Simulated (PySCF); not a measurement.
Gas-phase reaction: 2 GeH3F + 2 GeH3 ⇌ 3 GeH4 + GeF2

Computed with PySCF and rigid-rotor harmonic-oscillator thermochemistry at 1 bar. † marks an energy on the PBE0/def2-TZVP geometry and frequencies; other levels use their own. CCSD(T) freezes the core. 6-31G* has spherical d functions here. Open shells (unrestricted): GeH3 (multiplicity 2); the rest are closed-shell singlets. B3LYP is the form with VWN-RPA correlation. Ge: all electrons, no relativistic terms. GeH3: computed as isolated molecules; such fragments, hydroxides, amides, oligomers or adducts are transient or little studied in the gas. CCSD(T) isn't extrapolated to the basis-set limit; its ΔH°(298 K) is -242.0 kJ in def2-SVP and -248.5 kJ in def2-TZVPP. The harmonic model lacks anharmonicity and excited electronic states, which grow with temperature; levels with a mode under 35 cm⁻¹ are left out.

ΔH° and ΔS° at 298 K: B3LYP/def2-TZVP† -266 kJ, -41 J/K; CCSD(T)/def2-SVP† -242 kJ, -41 J/K; HF/6-31G* -174 kJ, -40 J/K; HF/def2-TZVP† -165 kJ, -41 J/K; M06-2X/def2-TZVP† -215 kJ, -41 J/K; PBE/def2-SVP -266 kJ, -40 J/K.

With the heat capacities included, give log10 K (1 bar) at 500, 800, 1000, 2000, 2500 K from B3LYP/def2-TZVP†, CCSD(T)/def2-SVP†, HF/6-31G*, HF/def2-TZVP†, M06-2X/def2-TZVP†, PBE/def2-SVP.


```tsv
T (K)	B3LYP/def2-TZVP†	CCSD(T)/def2-SVP†	HF/6-31G*	HF/def2-TZVP†	M06-2X/def2-TZVP†	PBE/def2-SVP
500	25.6	23.1	16.1	15.1	20.3	25.6
800	15.2	13.6	9.2	8.6	11.8	15.2
1000	11.7	10.4	6.9	6.4	9.0	11.7
2000	4.7	4.0	2.3	2.0	3.3	4.7
2500	3.3	2.8	1.4	1.2	2.2	3.3
```
